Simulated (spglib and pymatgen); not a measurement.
# BiPtPb₃: a form to analyse

Here is the system:

```cif
data_Bi4Pb12Pt4
_chemical_formula_sum 'Bi4 Pt4 Pb12'
_space_group_name_H-M_alt 'P 1'
_space_group_IT_number 1
_cell_length_a 11.69623
_cell_length_b 11.69623
_cell_length_c 4.17759
_cell_angle_alpha 90.000
_cell_angle_beta 90.000
_cell_angle_gamma 90.000
loop_
_space_group_symop_operation_xyz
  'x, y, z'
loop_
_atom_site_label
_atom_site_type_symbol
_atom_site_fract_x
_atom_site_fract_y
_atom_site_fract_z
_atom_site_occupancy
Bi1 Bi 0.29393 0.29393 0.50000 1
Bi2 Bi 0.70607 0.70607 0.50000 1
Bi3 Bi 0.20607 0.79393 0.00000 1
Bi4 Bi 0.79393 0.20607 0.00000 1
Pt1 Pt 0.08684 0.91316 0.50000 1
Pt2 Pt 0.91316 0.08684 0.50000 1
Pt3 Pt 0.58684 0.58684 0.00000 1
Pt4 Pt 0.41316 0.41316 0.00000 1
Pb1 Pb 0.00273 0.67033 0.50000 1
Pb2 Pb 0.99727 0.32967 0.50000 1
Pb3 Pb 0.82967 0.50273 0.00000 1
Pb4 Pb 0.17033 0.49727 0.00000 1
Pb5 Pb 0.50273 0.82967 0.00000 1
Pb6 Pb 0.49727 0.17033 0.00000 1
Pb7 Pb 0.32967 0.99727 0.50000 1
Pb8 Pb 0.67033 0.00273 0.50000 1
Pb9 Pb 0.89737 0.89737 0.00000 1
Pb10 Pb 0.10263 0.10263 0.00000 1
Pb11 Pb 0.60263 0.39737 0.50000 1
Pb12 Pb 0.39737 0.60263 0.50000 1
```

Reduce this cell to its standard setting and name the space group.

Tetragonal, point group 4/mmm, Pearson symbol tP20; the primitive cell holds 20 atoms. Sites, in one of the equivalent choices of origin:

Space group P4₂/mnm (No. 136); a = 11.6962 Å, b = 11.6962 Å, c = 4.1776 Å, α = 90.00°, β = 90.00°, γ = 90.00°

| atom | site | symmetry | x | y | z |
|---|---|---|---|---|---|
| Bi | 4g | m.2m | 0.2939 | 0.2939 | 0.5000 |
| Pt | 4f | m.2m | 0.4132 | 0.4132 | 0.0000 |
| Pb | 8i | m.. | 0.1703 | 0.4973 | 0.0000 |
| Pb | 4f | m.2m | 0.1026 | 0.1026 | 0.0000 |

The structure is the DFT-relaxed one (GGA, GGA+U or r2SCAN) of Materials Project entry mp-680530. Worked out with spglib and pymatgen to 0.01 Å.
